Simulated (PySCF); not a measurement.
Gas-phase reaction: 3 B + 4 HF = 2 BHF₂ + BH₂

Method: PySCF energies (xtb for GFN2) plus ideal-gas RRHO corrections (1 bar). The comparison is the NASA 1993 polynomial table, which mixes measured and estimated data. After a fit of one offset per element over all species, the range-separated, M06-2X, PBE0/def2-QZVP and CCSD(T)/def2-TZVPP enthalpies, where run, lie to one side of the table for BH₂ (+121 kJ/mol): a fault of the table's entry, another state or a shared error of the levels is possible; this was not checked at source. † marks an energy on the PBE0/def2-TZVP geometry and frequencies; other levels use their own. MP2 and CCSD(T) freeze the core. 6-31G* has spherical d functions here. Open shells (unrestricted): B (multiplicity 2), BH₂ (multiplicity 2); the rest are closed-shell singlets. GFN2 has no spin-polarisation term. Spin-orbit splitting is ignored; it lowers the true energy and changes the entropy of B. MP2 isn't extrapolated to the basis-set limit. CCSD(T) isn't extrapolated to the basis-set limit. The table's entry may be an old estimate for BHF₂, BH₂ (not checked at source).

```tsv
level	ΔH°(298 K), kJ
table	-1856.7
CCSD(T)/def2-TZVPP†	?
GFN2-xTB	?
HF/6-31G*	-1815.7
HF/def2-TZVP†	-1675.8
MP2/def2-TZVPP†	?
PBE/def2-TZVP†	?
LDA/def2-TZVP†	-2041.5
ωB97M-V/def2-TZVP†	-1843.3
```

Question: Fill in the missing entries.

Answer: 
- CCSD(T)/def2-TZVPP†, ΔH°(298 K), kJ: -1733.9
- GFN2-xTB, ΔH°(298 K), kJ: -2586.7
- MP2/def2-TZVPP†, ΔH°(298 K), kJ: -1814.8
- PBE/def2-TZVP†, ΔH°(298 K), kJ: -1869.8
